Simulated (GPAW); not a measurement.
GPAW 25.7.0, DFT, PBE, plane waves, PAW datasets of gpaw-data 1.0.1: InP, atoms displaced (from the phase in space group 186, mp-966800), 4 atoms. Basis and mesh were picked for this test and aren't claimed converged.

- cell: 4.17, 4.17, 6.84 Å; 90, 90, 120°
- distance to the nearest atom: 2.50 to 2.54 Å
- task: scf
- mode.name: pw
- mode.ecut: 350 eV
- xc: PBE
- k mesh: 6×6×4
- kpts.gamma: true
- occupations.name: fermi-dirac
- occupations.width: 0.02 eV
- convergence.density (electrons an electron): 1e-05
- maxiter: 150
- parallel.kpt: 2
- parallel.band: 1
- parallel.domain: 1
- parallel.sl_auto: false
- parallel.augment_grids: true
- eigensolver.name: dav (default)
- eigensolver.niter: 2 (default)
- mixer.method: separate (default)
- convergence.eigenstates (eV² an electron): 4e-08 (default)
- convergence.energy (eV an electron): 0.0005 (default)
- k-points after symmetry: 76
- bands: 26
- electrons: 36
- plane waves: 1558
- coarse grid: 18*18*30
- symmetry operations: 1

One run each.

All on 2 ranks. Base settings, kept where nothing else is said: mixer.backend = pulay (default), mixer.beta = 0.05 (default), mixer.nmaxold = 5 (default), mixer.weight = 50 (default). The settings tried:
- mixer.beta = 0.1, mixer.nmaxold = 3, mixer.weight = 1
- the base settings
- mixer.backend = broyden, mixer.beta = 0.4, mixer.nmaxold = 8
- mixer.beta = 0.2, mixer.nmaxold = 8, mixer.weight = 10
- mixer.nmaxold = 16, mixer.weight = 100
- mixer.beta = 0.4, mixer.nmaxold = 8, mixer.weight = 1
- mixer.backend = broyden
- mixer.beta = 0.02, mixer.weight = 100
- mixer.backend = broyden, mixer.beta = 0.2
- mixer.beta = 0.1, mixer.nmaxold = 1
- mixer.backend = fft
- mixer.beta = 0.2
- mixer.beta = 0.1, mixer.nmaxold = 10
- mixer.beta = 0.3, mixer.nmaxold = 3, mixer.weight = 1

Q: Name the extremes by SCF iterations: fewest, most, and any that don't converge.

A: Fewest SCF iterations, with those close behind: mixer.backend = broyden, mixer.beta = 0.4, mixer.nmaxold = 8 (11); mixer.beta = 0.3, mixer.nmaxold = 3, mixer.weight = 1 (11); mixer.beta = 0.4, mixer.nmaxold = 8, mixer.weight = 1 (12); mixer.beta = 0.2, mixer.nmaxold = 8, mixer.weight = 10 (13); mixer.beta = 0.2 (13). Most among those that reach the base run's result: mixer.beta = 0.1, mixer.nmaxold = 1 (86). All converged.

```json
[
 {"setting": "mixer.backend = broyden, mixer.beta = 0.4, mixer.nmaxold = 8", "SCF iterations": "11", "end": "converged"},
 {"setting": "mixer.beta = 0.3, mixer.nmaxold = 3, mixer.weight = 1", "SCF iterations": "11", "end": "converged"},
 {"setting": "mixer.beta = 0.4, mixer.nmaxold = 8, mixer.weight = 1", "SCF iterations": "12", "end": "converged"},
 {"setting": "mixer.beta = 0.2, mixer.nmaxold = 8, mixer.weight = 10", "SCF iterations": "13", "end": "converged"},
 {"setting": "mixer.beta = 0.2", "SCF iterations": "13", "end": "converged"},
 {"setting": "mixer.backend = broyden, mixer.beta = 0.2", "SCF iterations": "15", "end": "converged"},
 {"setting": "mixer.beta = 0.1, mixer.nmaxold = 10", "SCF iterations": "15", "end": "converged"},
 {"setting": "mixer.nmaxold = 16, mixer.weight = 100", "SCF iterations": "17", "end": "converged"},
 {"setting": "mixer.backend = fft", "SCF iterations": "20", "end": "converged"},
 {"setting": "the base settings", "SCF iterations": "24", "end": "converged"},
 {"setting": "mixer.beta = 0.1, mixer.nmaxold = 3, mixer.weight = 1", "SCF iterations": "24", "end": "converged"},
 {"setting": "mixer.backend = broyden", "SCF iterations": "30", "end": "converged"},
 {"setting": "mixer.beta = 0.02, mixer.weight = 100", "SCF iterations": "36", "end": "converged"},
 {"setting": "mixer.beta = 0.1, mixer.nmaxold = 1", "SCF iterations": "86", "end": "converged"}
]
```
